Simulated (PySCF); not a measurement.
# Computed properties of Si(H)2(vinyl)2 (C4H8Si), SMILES C=C[SiH2]C=C

Si(H)2(vinyl)2 (C4H8Si), SMILES C=C[SiH2]C=C. Coordinates come from a B3LYP-D3(BJ)/def2-SVP optimisation. One conformer was computed; it need not be the lowest. All values are computed for the isolated molecule unless a solvent is named; none is compared with measurement here.

**Structure.** The optimised structure has C2 symmetry. All 33 harmonic modes at B3LYP-D3(BJ)/def2-SVP (PySCF) are real, so it is a minimum. With heavy atoms numbered as in [SiH2:1]([CH:2]=[CH2:3])[CH:4]=[CH2:5], the shortest bond between them is C4–C5 at 1.340 Å and the longest Si1–C4 at 1.875 Å.

**Vibrations.** The strongest infrared lines (harmonic, unscaled, degenerate partners summed) lie at 867 cm⁻¹ (312 km/mol, H 83 %, Si 13 %), 2205 cm⁻¹ (126 km/mol, H 96 %), 2202 cm⁻¹ (95 km/mol, H 98 %). The softest mode is at 70 cm⁻¹ and the zero-point energy is 63.7 kcal/mol.

**Electronic structure.** PBE0/def2-TZVP (PySCF) places the frontier levels at -7.78 and -0.72 eV, a gap of 7.06 eV, and gives a dipole moment of 0.71 D and a mean polarisability of 76.3 bohr³. PBE/def2-TZVP (PySCF) at the same geometry gives -6.68 and -1.71 eV, so its gap is 2.09 eV narrower. An orbital gap is neither the optical nor the fundamental gap.

**Excitations.** TDA-M06-2X/def2-SVPD (PySCF) has S1 at 6.29 eV (197 nm, f = 0.042, weak); the most intense of the 10 singlets computed lies at 7.35 eV (f = 0.57). T1 (TDA) is at 4.53 eV, 1.76 eV under S1. TDA-PBE/def2-SVPD (PySCF) puts S1 at 5.34 eV. No vertical singlet excitation falls in the visible range (under 3.1 eV).

**NMR.** GIAO shifts at HF/pcSseg-1 (PySCF) (non-relativistic, atoms alike by connectivity averaged): ¹³C from 143.2 to 147.9 ppm against TMS; ¹H from 4.5 to 6.6 ppm against TMS; ²⁹Si at -31.6 ppm against TMS.

**Solvation.** SMD-ωB97X/def2-SVP (PySCF) gives 3.2 kcal/mol in water, -1.4 kcal/mol in acetone, -0.2 kcal/mol in 1-octanol (1 M in both phases, gas-phase geometry); of these solvents acetone holds the molecule best.
